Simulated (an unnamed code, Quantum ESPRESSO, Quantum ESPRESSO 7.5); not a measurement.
# Band edges of 1T-GeClI, 1 layer under strain

Wanted: deformation of the bands of 1T-GeClI, 1 layer, driven from Python.

Method: plane-wave DFT, PBE, GBRV ultrasoft pseudopotentials (geometry by the unnamed code with PAW datasets; geometry under PBE), in Quantum ESPRESSO 7.5.

## (1) The structure

The cell holds 3 atoms: 1 I, 1 Ge and 1 Cl. Its edges and angles: a = 3.684 Å, b = 3.684 Å, c = 17.301 Å, α = 90.0°, β = 90.0°, γ = 120.0°. It derives from GeClI. Vacuum lies along c.

This sheet is a model structure: its symmetry is held, and its stability is not tested here.

## (2) Geometry from the unnamed code

A relaxation in the unnamed code fixes the structure of this slab for the runs on it.

input.yaml

```yaml
crystal:
  lattice:
    - [3.68427, 0.0, 0.0]
    - [-1.842135, 3.1906714144, 0.0]
    - [0.0, 0.0, 17.3008001343]
  atoms:
    - { symbol: I, position: [0.6666666667, 0.3333333333, 0.4335059617] }
    - { symbol: Ge, position: [0.0, 0.0, 0.5147954357] }
    - { symbol: Cl, position: [0.3333333333, 0.6666666667, 0.5664940383] }
kpoints:
  mp_grid: { grid: [12, 12, 1] }
hamiltonian:
  xc: pbe
scf:
  occupations: { method: fermi_dirac, width: 0.05 }
  convergence: { dr2_threshold: 1.0e-08 }
efield:
  axis: 3
  dipole_correction: true
  ramp_position: 0.97
  ramp_width: 0.04
relax:
  f_tol: 0.01
  cell: { fix: [c, alpha, beta] }
output:
  write_potential: true
  write_density: true
  volumetric_format: npy
```

On the command line:

```sh
> dft run input.yaml --threads 2 --pin off --max-ram 4096MiB --backend cpu --events-out ev --progress --plain --runs-dir out
```

Numbers of over 12 decimals in the logs are rounded to 6 here.

Output:

```text
Warning: relax.cell: scf.convergence.dr2_threshold = 1e-8 eV is looser than the 3e-10 eV advised for a relaxation that steers and ends on the stress (1e-10 eV for each atom of the cell: 3). What an SCF threshold leaves in a stress goes as its square root, and in the free energy as the threshold itself, and one threshold admits the most on a small cell: [figures from the program's tests cut] Set scf.convergence.dr2_threshold to 3e-10 eV or tighter. The threshold is an SCF's pass mark: one that does not reach it within its budget of iterations ends unconverged, or closes short of it on a stop that the run arms, and scf.convergence.dr2_threshold's page says what that costs each kind of run
Engine: dft, aarch64-unknown-linux-gnu
Pseudopotentials: kind: paw
Pseudopotential: I, paw, valence charge 17, recommended cutoff 420 eV (normal), I.paw
Pseudopotential: Ge, paw, valence charge 14, recommended cutoff 420 eV (normal), Ge.paw
Pseudopotential: Cl, paw, valence charge 7, recommended cutoff 420 eV (normal), Cl.paw
Functional definition: PBE
  parameter kappa = 0.804
  parameter beta = 0.066725
  exchange = pbe_x(kappa = kappa, mu = beta*pi^2/3)
  correlation = pbe_c(beta = beta)
Crystal: 3 atoms, lattice volume = 203.376 Å³
Basis set: ecut = 420 eV, 3981 PW (Γ), exchange–correlation on 50×50×240 points (8 copies of the dense FFT grid, shifted against one another)
Bands: 23, of which v1, the nominal top of the filled ones, is band 19 counted from 1 (18 counted from 0)
Symmetry: 6 space group operations
Space group: P3m1 (ITA 156), of the structure as read, at distance tolerance 5.9e-5 Å
k-points: 19 of 144 (time reversal used)
Non-local potential: I, projectors of the file, l = 0: 2, l = 1: 2, l = 2: 2, l = 3: 2
Non-local potential: Ge, projectors of the file, l = 0: 2, l = 1: 2, l = 2: 3, l = 3: 1
Non-local potential: Cl, projectors of the file, l = 0: 2, l = 1: 2, l = 2: 2
PAW form: soft (Blöchl's): semilocal exchange-correlation on the pseudo side does not see the compensation charge
PAW one-centre angular grid: I, 590 points (default); XC on 64 Gauss nodes
PAW one-centre angular grid: Ge, 590 points (default); XC on 64 Gauss nodes
PAW one-centre angular grid: Cl, 110 points (default); XC on 64 Gauss nodes
Initial density: superposition of atomic densities (neutral atoms: chi_scale 0, normalization atom), corrected by the library's trained network
Initial wavefunctions: pseudopotential atomic-orbital guess
Functional: x = pbe(κ = 0.804, μ = 0.219515), c = pbe(β = 0.066725)
SCF iter   1: F=—  HF=-12885.573543 eV  |F-HF|=—  |Δ(HF+E_count)|=         —  Δρ=3.78e-3  dr2=1.51e-1  ethr=1.77e-3  p=0.055 e·Å  D=4.89e-2 V/Å  ΔV_dip=-0.85 eV  dr2_dipole=4.47e-2  V_vac-E_F(+/−)=3.02/3.87 eV  ⟨swp⟩=9.9  Hψ=2659  notcnv=0
efield: sawtooth ramp at fractional position 0.9700 (set: `efield.ramp_position`, or a place that a band, a saddle search or an elastic batch's reference lends), width 0.0400; the density the first Hamiltonian is built on has a dipole p = 0.055 e·Å; the dipole correction subtracts the counter field D = 4.89e-2 V/Å, which shifts the + side's vacuum level by -0.85 eV against the − side's; the planar-averaged density in the ramp window peaks in size at 5.6e-5 e/Å³
preconditioner: auto → Resta (q_TF=auto, 2.063 Å⁻¹)  ε∞=1.9  [insulator: Δε(μ)=1.018 eV  Ē_g=11.509 eV  σ=0.050 eV  W_gap=1.00  n_scr=28 (ndim 8)  ℏωp=11.0 eV  f_vac=0.665  D(μ)=0.00/eV (n_scr^D=0)  ε∞_Penn≈1.9  vacuum switching on, ρ_ref=9.6e-3 e/Å³]
SCF iter   2: F=—  HF=-12885.594860 eV  |F-HF|=—  |Δ(HF+E_count)|=   2.13e-2  Δρ=4.16e-3  dr2=2.94e-1  ethr=3.96e-4  p=-0.035 e·Å  D=-3.08e-2 V/Å  ΔV_dip=0.53 eV  dr2_dipole=7.17e-2  V_vac-E_F(+/−)=3.80/3.27 eV  ⟨swp⟩=4.4  Hψ=937  notcnv=0
SCF iter   3: F=—  HF=-12885.554558 eV  |F-HF|=—  |Δ(HF+E_count)|=   4.03e-2  Δρ=1.43e-3  dr2=1.48e-2  ethr=3.96e-4  p=0.003 e·Å  D=2.40e-3 V/Å  ΔV_dip=-0.04 eV  dr2_dipole=2.38e-3  V_vac-E_F(+/−)=3.52/3.56 eV  ⟨swp⟩=3.7  Hψ=743  notcnv=0
SCF iter   4: F=—  HF=-12885.555545 eV  |F-HF|=—  |Δ(HF+E_count)|=   9.87e-4  Δρ=3.39e-4  dr2=2.92e-4  ethr=3.90e-5  p=0.004 e·Å  D=3.92e-3 V/Å  ΔV_dip=-0.07 eV  dr2_dipole=2.16e-5  V_vac-E_F(+/−)=3.54/3.61 eV  ⟨swp⟩=3.4  Hψ=717  notcnv=0
SCF iter   5: F=—  HF=-12885.555717 eV  |F-HF|=—  |Δ(HF+E_count)|=   1.72e-4  Δρ=1.24e-4  dr2=3.08e-5  ethr=7.68e-7  p=0.003 e·Å  D=2.25e-3 V/Å  ΔV_dip=-0.04 eV  dr2_dipole=5.52e-7  V_vac-E_F(+/−)=3.58/3.62 eV  ⟨swp⟩=3.2  Hψ=944  notcnv=0
SCF iter   6: F=—  HF=-12885.555697 eV  |F-HF|=—  |Δ(HF+E_count)|=   1.94e-5  Δρ=2.89e-5  dr2=1.65e-6  ethr=8.10e-8  p=0.003 e·Å  D=2.50e-3 V/Å  ΔV_dip=-0.04 eV  dr2_dipole=1.47e-8  V_vac-E_F(+/−)=3.58/3.63 eV  ⟨swp⟩=2.1  Hψ=761  notcnv=0
SCF iter   7: F=—  HF=-12885.555711 eV  |F-HF|=—  |Δ(HF+E_count)|=   1.39e-5  Δρ=1.15e-5  dr2=3.11e-7  ethr=4.35e-9  p=0.003 e·Å  D=2.51e-3 V/Å  ΔV_dip=-0.04 eV  dr2_dipole=9.45e-9  V_vac-E_F(+/−)=3.59/3.63 eV  ⟨swp⟩=2.0  Hψ=748  notcnv=0
SCF iter   8: F=—  HF=-12885.555711 eV  |F-HF|=—  |Δ(HF+E_count)|=   1.55e-7  Δρ=5.77e-6  dr2=7.07e-8  ethr=8.18e-10  p=0.003 e·Å  D=2.51e-3 V/Å  ΔV_dip=-0.04 eV  dr2_dipole=1.25e-9  V_vac-E_F(+/−)=3.59/3.63 eV  ⟨swp⟩=2.4  Hψ=830  notcnv=0
SCF iter   9: F=-12885.555711 eV  HF=-12885.555711 eV  |F-HF|=8.91e-10  |Δ(HF+E_count)|=   3.03e-8  Δρ=1.04e-6  dr2=2.71e-9  ethr=2.63e-11  p=0.003 e·Å  D=2.51e-3 V/Å  ΔV_dip=-0.04 eV  dr2_dipole=7.33e-12  V_vac-E_F(+/−)=3.59/3.63 eV  ⟨swp⟩=8.0  Hψ=3197  notcnv=0
SCF 1 converged in 9 iterations: F = -12885.555711 eV  dr2 = 2.71e-9
  greatest PAW one-centre occupation: 0.999 electrons in one spin orbital (limit 2), on the I atom at site 0 (counted from 0), in its partial waves of l = 2
relax step   1: F+E_penalty+E_count = -12885.55571147 eV  Δ(F+E_penalty+E_count) = +0.000e0 eV  max|allowed force component| = 6.018e0 eV/Å  Δτ_max = 0.0000 Å  P = +12.095 GPa  Ω = 203.376 Å³  fix = [c, alpha, beta]  reactions: c +10.047 GPa  (9 SCF iters, accepted)
Crystal: 3 atoms, lattice volume = 209.462 Å³
Basis set: ecut = 420 eV, 4161 PW (Γ), exchange–correlation on 50×50×240 points (8 copies of the dense FFT grid, shifted against one another)
Initial density: handed on by an earlier stage of this run
Initial wavefunctions: those handed on with the density
iter 1 solved again at ethr=2.71e-4 eV; its pass at ethr=3.10e-3 eV (dr2=1.03e-1 eV) is discarded
[...]
relax step   5: F+E_penalty+E_count = -12889.00516547 eV  Δ(F+E_penalty+E_count) = +4.595e-3 eV  max|allowed force component| = 4.114e-1 eV/Å  Δτ_max = 0.0696 Å  P = -0.019 GPa  Ω = 252.667 Å³  energy of the carried Pulay correction = -2.377e-3 eV  fix = [c, alpha, beta]  (8 SCF iters, rejected (line search))
[...]
relax step   6: F+E_penalty+E_count = -12889.01674881 eV  Δ(F+E_penalty+E_count) = -6.989e-3 eV  max|allowed force component| = 3.538e-2 eV/Å  Δτ_max = 0.0336 Å  P = +0.032 GPa  Ω = 252.981 Å³  energy of the carried Pulay correction = -2.390e-3 eV  fix = [c, alpha, beta]  reactions: c +0.043 GPa  (8 SCF iters, accepted)
[...]
relax step   7: F+E_penalty+E_count = -12889.01696359 eV  Δ(F+E_penalty+E_count) = -2.148e-4 eV  max|allowed force component| = 5.024e-3 eV/Å  Δτ_max = 0.0081 Å  P = -0.017 GPa  Ω = 252.947 Å³  energy of the carried Pulay correction = -2.389e-3 eV  fix = [c, alpha, beta]  reactions: c -0.027 GPa  (6 SCF iters, accepted)
[...]
relax step   8: F+E_penalty+E_count = -12889.02701576 eV  Δ(F+E_penalty+E_count) = -1.005e-2 eV  max|allowed force component| = 5.216e-3 eV/Å  Δτ_max = 0.0000 Å  P = +0.067 GPa  Ω = 252.947 Å³  fix = [c, alpha, beta]  reactions: c -0.007 GPa  stress off target by 1.04e-1 GPa on what of the cell is left free  SCF on the basis re-selected at this cell (its energy is not comparable with the rows above)  (8 SCF iters)
[...]
relax step   9: F+E_penalty+E_count = -12889.02790856 eV  Δ(F+E_penalty+E_count) = -8.928e-4 eV  max|allowed force component| = 2.979e-3 eV/Å  Δτ_max = 0.0127 Å  P = -0.003 GPa  Ω = 255.941 Å³  energy of the carried Pulay correction = -9.895e-5 eV  fix = [c, alpha, beta]  reactions: c -0.004 GPa  (7 SCF iters, accepted)
iter 1 solved again at ethr=8.76e-7 eV; its pass at ethr=3.10e-3 eV (dr2=3.33e-4 eV) is discarded
SCF iter   1: F=—  HF=-12889.021006 eV  |F-HF|=—  |Δ(HF+E_count)|=         —  Δρ=2.01e-4  dr2=2.37e-6  ethr=8.76e-7  p=-0.056 e·Å  D=-3.95e-2 V/Å  ΔV_dip=0.68 eV  dr2_dipole=2.40e-8  V_vac-E_F(+/−)=5.55/4.86 eV  ⟨swp⟩=3.1  Hψ=3616  notcnv=0
efield: sawtooth ramp at fractional position 0.9700 (set: `efield.ramp_position`, or a place that a band, a saddle search or an elastic batch's reference lends), width 0.0400; the density the first Hamiltonian is built on has a dipole p = -0.056 e·Å; the dipole correction subtracts the counter field D = -3.95e-2 V/Å, which shifts the + side's vacuum level by +0.68 eV against the − side's; the planar-averaged density in the ramp window peaks in size at 6.0e-6 e/Å³
preconditioner: auto → Resta (q_TF=auto, 1.985 Å⁻¹)  ε∞=2.1  [insulator: Δε(μ)=2.570 eV  Ē_g=9.313 eV  σ=0.050 eV  W_gap=1.00  n_scr=40 (ndim 8)  ℏωp=9.8 eV  f_vac=0.630  D(μ)=0.00/eV (n_scr^D=0)  ε∞_Penn≈2.1  vacuum switching on, ρ_ref=6.3e-3 e/Å³]
SCF iter   2: F=—  HF=-12889.025500 eV  |F-HF|=—  |Δ(HF+E_count)|=   4.49e-3  Δρ=1.01e-4  dr2=7.07e-7  ethr=6.25e-9  p=-0.056 e·Å  D=-3.95e-2 V/Å  ΔV_dip=0.68 eV  dr2_dipole=2.15e-8  V_vac-E_F(+/−)=5.55/4.86 eV  ⟨swp⟩=3.1  Hψ=870  notcnv=0
SCF iter   3: F=—  HF=-12889.027441 eV  |F-HF|=—  |Δ(HF+E_count)|=   1.94e-3  Δρ=3.89e-5  dr2=2.82e-7  ethr=1.86e-9  p=-0.056 e·Å  D=-3.95e-2 V/Å  ΔV_dip=0.68 eV  dr2_dipole=3.37e-8  V_vac-E_F(+/−)=5.55/4.86 eV  ⟨swp⟩=3.0  Hψ=791  notcnv=0
SCF iter   4: F=—  HF=-12889.027966 eV  |F-HF|=—  |Δ(HF+E_count)|=   5.26e-4  Δρ=6.95e-6  dr2=2.03e-7  ethr=7.42e-10  p=-0.056 e·Å  D=-3.95e-2 V/Å  ΔV_dip=0.68 eV  dr2_dipole=6.49e-8  V_vac-E_F(+/−)=5.55/4.86 eV  ⟨swp⟩=3.1  Hψ=698  notcnv=0
SCF iter   5: F=-12889.028000 eV  HF=-12889.027994 eV  |F-HF|=5.83e-6  |Δ(HF+E_count)|=   2.73e-5  Δρ=2.07e-6  dr2=5.89e-9  ethr=2.63e-11  p=-0.056 e·Å  D=-3.95e-2 V/Å  ΔV_dip=0.68 eV  dr2_dipole=2.90e-10  V_vac-E_F(+/−)=5.55/4.86 eV  ⟨swp⟩=10.7  Hψ=3406  notcnv=0
SCF 10 converged in 5 iterations: F = -12889.028000 eV  dr2 = 5.89e-9
relax step  10: F+E_penalty+E_count = -12889.02799963 eV  Δ(F+E_penalty+E_count) = -9.107e-5 eV  max|allowed force component| = 2.949e-3 eV/Å  Δτ_max = 0.0000 Å  P = -0.004 GPa  Ω = 255.941 Å³  fix = [c, alpha, beta]  reactions: c -0.004 GPa  stress off target by 4.27e-3 GPa on what of the cell is left free  SCF on the basis re-selected at this cell (its energy is not comparable with the rows above)  (5 SCF iters)
basis re-selected at this cell: Δ(F+E_penalty+E_count) = -9.107e-5 eV, ΔP = -0.001 GPa vs the last step (what re-selecting the basis moved, of the pressure what is left beyond the Pulay correction that the steps carried, after the strain that the cell walked since its last selection, with what the two solves' SCF thresholds leave and, on support functions, any second-order correction that the steps lacked; it is no m [...]
WARN: The output density's exchange-correlation potential varies sharply where the density is thin. Do not read a vacuum level from v_tot or v_xc, or from such a field of the output density. On a cell that repeats whose density bears no net charge and no dipole along the vacuum's axis use v_es (v_loc + v_h of the components); under efield.dipole_correction with no amplitude use v_es + v_field, which holds any externa [...]
SCF converged after 5 iterations
Free energy (F): -12889.028000 eV
Harris-Foulkes:  -12889.027994 eV  (|F-HF|=5.83e-6)
Internal energy: -12889.028000 eV  (E = F + TS)
E sigma→0 (E₀):  -12889.028000 eV
Fermi energy:    -1.282330 eV
Dipole field:    D = -0.039493 V/Å  (p = -0.055860 e·Å, saw-weighted, corrected)
Work function:   Φ+ = 5.5462 eV   Φ− = 4.8629 eV
Levels:          The Fermi level and band energies are counted from a zero that moves with the ramp; work functions are not
--- Per-component energies (eV) ---
  E_band       = -862.661159
  E_kinetic    = 456.189453
  E_local      = -18390.736907  (includes V_loc(G=0)·N_el)
  E_nonlocal   = 349.098543
  E_hartree    = 8873.504568
  E_xc         = -309.164676
  E_vxc        = -312.650488  (∫ρ·V_xc dr)
  E_paw        = -7487.203774  (= ΣΔE_a)
  E_vpaw       = -711.353951  (= ΣTr[D̂ρ^β])
  E_aug_tail   = 0.000369  (compensation charges beyond the density's cutoff)
  E_efield     = 0.001103  (sawtooth field / dipole correction)
  E_vefield    = -0.223595  (∫n·V_field dr)
  E_ewald      = 3619.283321
  E_smearing   = -0.000000  (= −TS)
  E_closure    = -0.000000  (closes the sum)
  Σ components = -12889.028000   (vs F -12889.028000, Δ=0.00e0)
--- Forces (eV/Å), atoms counted from 1 ---
  atom   1  I      0.00000000     0.00000000     0.00294904
  atom   2  Ge     0.00000000     0.00000000    -0.00182933
  atom   3  Cl     0.00000000    -0.00000000    -0.00111891
  max |Σ_I F_I| component: 8.05e-7 eV/Å
--- Stress (GPa, compression-positive) ---
       -0.004270       0.000000      -0.000000
        0.000000      -0.004270       0.000000
        0.000000       0.000000      -0.004299
  P = ⅓ Tr σ = -0.0043 GPa (-0.043 kbar)
--- Band table (eV; the first three rows and the last of 19) ---
  k-point 0: bands = [... 15 lower, -4.0924, -3.2121, -2.9660, -2.9660, -0.0774, 0.8172, 0.8172, 3.1073]
  k-point 1: bands = [... 15 lower, -4.0740, -3.4637, -3.0094, -2.8660, 0.1378, 0.8159, 0.9011, 3.2053]
  k-point 2: bands = [... 15 lower, -4.1536, -3.9002, -3.1207, -2.7115, 0.2802, 1.1098, 1.1633, 3.4433]
  k-point 18: bands = [... 15 lower, -5.4533, -4.0817, -3.7817, -2.7085, 1.2437, 1.8046, 1.9644, 5.4056]
--- Relaxed structure (8 steps of the walk, 7 accepted, 2 SCFs on fresh bases) ---
  F+E_penalty+E_count = -12889.02799963 eV   max|allowed force component| = 2.949e-3 eV/Å   (the final SCF, on the basis selected at the relaxed cell)
  cell:  # Å, volume = 255.9406 Å³
    - [4.133055, 0, 0]
    - [-2.066527, 3.579330, 0]
    - [0, 0, 17.3008001343]
  atoms:
    - { symbol: I, position: [0.666667, 0.333333, 0.408391] }
    - { symbol: Ge, position: [-1.1277453108446505e-19, 0, 0.514579] }
    - { symbol: Cl, position: [0.333333, 0.666667, 0.591826] }
```

Run time: 36 s. Hardware: 2 threads of Arm Neoverse V2, shared host; peak memory 0.51 GiB; 70 s of CPU time.

Relaxation path:

| step | energy less that of the first step (eV) | largest force component (eV/Å) | pressure (GPa) | volume (Å³) |
| --- | --- | --- | --- | --- |
| 1 | 0.0000 | 6.0185 | 12.10 | 203.38 |
| 2 | -1.8389 | 3.2282 | 7.41 | 209.46 |
| 3 | -3.1398 | 1.2917 | 2.68 | 230.04 |
| 4 | -3.4540 | 0.2251 | 0.23 | 252.17 |
| 5 | -3.4495 | 0.4114 | -0.02 | 252.67 |
| 6 | -3.4610 | 0.0354 | 0.03 | 252.98 |
| 7 | -3.4613 | 0.0050 | -0.02 | 252.95 |
| 8* | -3.4713 | 0.0052 | 0.07 | 252.95 |
| 9 | -3.4722 | 0.0030 | 0.00 | 255.94 |
| 10* | -3.4723 | 0.0029 | 0.00 | 255.94 |

Relaxation steps marked * repeat the geometry before them on a plane-wave basis chosen anew for their cell, so energy and pressure can jump there. Relaxation step 5 was tried and not accepted.

| cell as run | before | after | change |
| --- | --- | --- | --- |
| a (Å) | 3.684 | 4.133 | +12.2 % |
| b (Å) | 3.684 | 4.133 | +12.2 % |

The atoms that moved most (Å, along periodic axes as changes of fractional coordinates times the final cell, across vacuum about the mean position):

| atom | dx | dy | dz | length |
| --- | --- | --- | --- | --- |
| Cl3 | 0.000 | 0.000 | 0.438 | 0.438 |
| I1 | 0.000 | 0.000 | -0.435 | 0.435 |

The relaxed structure:

```xyz
3
Lattice="4.1331 0.0000 0.0000 -2.0665 3.5793 0.0000 0.0000 0.0000 17.3008" Properties=species:S:1:pos:R:3
I     2.0665    1.1931    7.0655
Ge    0.0000    0.0000    8.9026
Cl    0.0000    2.3862   10.2391
```

This step gave:

```
free energy                                                      : -12889.0280 eV
Fermi energy                                                     : -1.282 eV
gap by band count                                                : 2.571 eV
symmetry operations                                              : 6
dipole along the normal                                          : -0.05586 e·Å
vacuum level at the upper face over a Fermi level inside the gap : 5.546 eV
vacuum level at the lower face over a Fermi level inside the gap : 4.863 eV
```

[end of part 1 of 2]

[Logs are printed without paths, hosts, clocks, repeated set-up lines and the standing remarks that a program may print on its own settings, such as how far it seeks lower states.]

[Hosts, paths, dates, database ids (printed as entryN), source tags and the programs' standing remarks are cut or masked in the printed files.]

[Maps of the electrostatic potential energy from the unnamed code leave out the sawtooth potential of an applied field or a dipole correction, so their vacuum need not be flat; planar profiles and work functions include it.]
